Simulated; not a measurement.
DFT, PBE, plane waves, the program's default PAW files: BN, long cell, atoms displaced (from the phase in space group 194, mp-629015) (B6N6), 12 atoms. Basis and mesh were picked for this test and aren't claimed converged.

- cell: 2.50, 2.50, 20.56 Å; 90, 90, 120°
- distance to the nearest atom: 1.33 to 1.42 Å
- task: single point
- k mesh: 8×8×1
- hamiltonian.xc: pbe
- kind of files: paw
- scf.occupations.method: fermi_dirac
- scf.occupations.width: 0.05 eV
- output.forces: true
- binding of workers (--pin): off
- k-point pools (--kpoint-pools): 1
- memory maximum (--max-ram): 8GiB
- accuracy: medium (default)
- basis.precision: auto (default)
- basis.xc_grid: 2 (default)
- scf.mixing.algorithm: auto (default)
- scf.mixing.preconditioner: auto (default)
- scf.convergence.dr2_threshold: 1.11473e-07 (default)
- scf.lower_state_search: light (default)
- k-points after symmetry: 34
- bands at the start: 36
- electrons: 48
- plane waves at Γ: 2175
- cutoff (eV): 420
- FFT grid: 18×18×144
- symmetry operations: 1

One run each.

All on 4 threads. Base settings, kept where nothing else is said: scf.eigensolver.kind = auto (default), scf.eigensolver.mixed_precision = false (default), scf.eigensolver.cushion = auto (default), scf.eigensolver.full_accuracy = false (default), scf.algorithm = auto (default) (scf.eigensolver.max_subspace_factor, scf.eigensolver.real_solve not set). The settings tried:
- the base settings
- scf.eigensolver.real_solve = false
- scf.eigensolver.kind = davidson, scf.eigensolver.mixed_precision = true
- scf.algorithm = direct_min
- scf.eigensolver.kind = davidson, scf.eigensolver.cushion = true
- scf.eigensolver.mixed_precision = true
- scf.eigensolver.full_accuracy = true
- scf.eigensolver.kind = davidson, scf.eigensolver.max_subspace_factor = 6
- scf.algorithm = density_mixing
- scf.eigensolver.kind = davidson, scf.eigensolver.max_subspace_factor = 2
- scf.eigensolver.kind = davidson

Question: Which settings need the fewest applications of H to a band, which the most, and do any fail to converge?

Answer: Fewest applications of H to a band, with those close behind: scf.eigensolver.real_solve = false (21044); the base settings (21111); scf.algorithm = density_mixing (21111). Most among those that reach the base run's result: scf.algorithm = direct_min (48732); scf.eigensolver.full_accuracy = true (46059). All converged.

```json
[
 {"setting": "scf.eigensolver.real_solve = false", "applications of H to a band": "21044", "SCF iterations (all cycles of the run, searches included)": "8", "end": "converged"},
 {"setting": "the base settings", "applications of H to a band": "21111", "SCF iterations (all cycles of the run, searches included)": "8", "end": "converged"},
 {"setting": "scf.algorithm = density_mixing", "applications of H to a band": "21111", "SCF iterations (all cycles of the run, searches included)": "8", "end": "converged"},
 {"setting": "scf.eigensolver.kind = davidson, scf.eigensolver.max_subspace_factor = 6", "applications of H to a band": "26317", "SCF iterations (all cycles of the run, searches included)": "8", "end": "converged"},
 {"setting": "scf.eigensolver.kind = davidson", "applications of H to a band": "27316", "SCF iterations (all cycles of the run, searches included)": "8", "end": "converged"},
 {"setting": "scf.eigensolver.kind = davidson, scf.eigensolver.max_subspace_factor = 2", "applications of H to a band": "28921", "SCF iterations (all cycles of the run, searches included)": "8", "end": "converged"},
 {"setting": "scf.eigensolver.kind = davidson, scf.eigensolver.mixed_precision = true", "applications of H to a band": "29075", "SCF iterations (all cycles of the run, searches included)": "8", "end": "converged"},
 {"setting": "scf.eigensolver.mixed_precision = true", "applications of H to a band": "29075", "SCF iterations (all cycles of the run, searches included)": "8", "end": "converged"},
 {"setting": "scf.eigensolver.kind = davidson, scf.eigensolver.cushion = true", "applications of H to a band": "30059", "SCF iterations (all cycles of the run, searches included)": "8", "end": "converged"},
 {"setting": "scf.eigensolver.full_accuracy = true", "applications of H to a band": "46059", "SCF iterations (all cycles of the run, searches included)": "8", "end": "converged"},
 {"setting": "scf.algorithm = direct_min", "applications of H to a band": "48732", "SCF iterations (all cycles of the run, searches included)": "6", "end": "converged"}
]
```

An iteration's cost differs between solvers, so these counts don't give the time.

Keys are those of the program.
